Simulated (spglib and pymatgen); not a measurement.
```cif
data_Cr12Cs18I54
_chemical_formula_sum 'Cs18 Cr12 I54'
_space_group_name_H-M_alt 'R-3c :H'
_space_group_IT_number 167
_space_group_name_Hall '-R 3 2"c'
_cell_length_a 13.98858
_cell_length_b 13.98858
_cell_length_c 21.25290
_cell_angle_alpha 90.000
_cell_angle_beta 90.000
_cell_angle_gamma 120.000
loop_
_atom_site_label
_atom_site_type_symbol
_atom_site_symmetry_multiplicity
_atom_site_Wyckoff_symbol
_atom_site_fract_x
_atom_site_fract_y
_atom_site_fract_z
_atom_site_occupancy
Cs1 Cs 18 e 0.33925 0.33925 0.75000 1
Cr1 Cr 12 c 0.00000 0.00000 0.16552 1
I1 I 18 e 0.15453 0.15453 0.25000 1
I2 I 36 f 0.16428 0.00232 0.09727 1
```

Do the factor-group analysis of the Γ-point phonons.

Point group -3m, 28 atoms in the primitive cell, 84 modes. Γ = 6A1g + 8A2g + 14Eg + 6A1u + 8A2u + 14Eu. Acoustic: A2u + Eu. IR active: 7A2u + 13Eu. Raman active: 6A1g + 14Eg. Silent: 8A2g + 6A1u. (Labels as in phonopy's character tables, standard setting.)

Which tensor components does the point group allow?


- Point group: -3m
- Centre of inversion: yes
- Chiral (Sohncke) group: no
- Spontaneous polarisation: forbidden
- Dielectric tensor: 2 independent; non-zero ε11, ε22, ε33
- Piezoelectric tensor: all zero
- Elastic tensor: 6 independent; non-zero C11, C12, C13, C14, C22, C23, C24, C33, C44, C55, C56, C66

(Cartesian frame: a along x, b in the xy plane; Voigt indices.)

Structure: Materials Project mp-541738, relaxed with DFT. Analysis: spglib and pymatgen, 0.01 Å.
